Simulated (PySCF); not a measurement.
Gas-phase reaction: SnF₃ + HF = SnF₄ + H

Energies from PySCF, thermal terms from the rigid-rotor harmonic-oscillator model, ideal gas at 1 bar. † marks an energy on the PBE0/def2-TZVP geometry and frequencies; other levels use their own. CCSD(T) freezes the core. Open shells (unrestricted): SnF₃ (multiplicity 2), H (multiplicity 2); the rest are closed-shell singlets. Sn: scalar-relativistic def2 core potential, no spin-orbit coupling. SnF₃: computed as isolated molecules; such fragments, hydroxides, amides, oligomers or adducts are transient or little studied in the gas. CCSD(T) isn't extrapolated to the basis-set limit; its ΔH°(298 K) is 100.0 kJ in def2-SVP and 111.7 kJ in def2-TZVPP. The harmonic model lacks anharmonicity and excited electronic states, which grow with temperature; levels with a mode under 35 cm⁻¹ are left out.

ΔH° and ΔS° at 298 K: CCSD(T)/def2-SVP† 100 kJ, -50 J/K; PBE/def2-SVP 118 kJ, -50 J/K; PBE/def2-TZVP† 125 kJ, -50 J/K; PBE0/def2-QZVP† 122 kJ, -50 J/K; PBE0/def2-SVP† 121 kJ, -50 J/K; PBE0/def2-TZVP 118 kJ, -50 J/K.

Question: With the heat capacities included, give log10 K (1 bar) at 600, 1000, 1200, 1800, 2500 K from CCSD(T)/def2-SVP†, PBE/def2-SVP, PBE/def2-TZVP†, PBE0/def2-QZVP†, PBE0/def2-SVP†, PBE0/def2-TZVP.

Answer: 
```csv
T (K),CCSD(T)/def2-SVP†,PBE/def2-SVP,PBE/def2-TZVP†,PBE0/def2-QZVP†,PBE0/def2-SVP†,PBE0/def2-TZVP
600,-11.2,-12.7,-13.4,-13.1,-13.1,-12.8
1000,-7.5,-8.4,-8.8,-8.7,-8.7,-8.5
1200,-6.6,-7.3,-7.7,-7.5,-7.5,-7.3
1800,-4.9,-5.3,-5.6,-5.5,-5.5,-5.4
2500,-3.9,-4.2,-4.4,-4.3,-4.3,-4.2
```
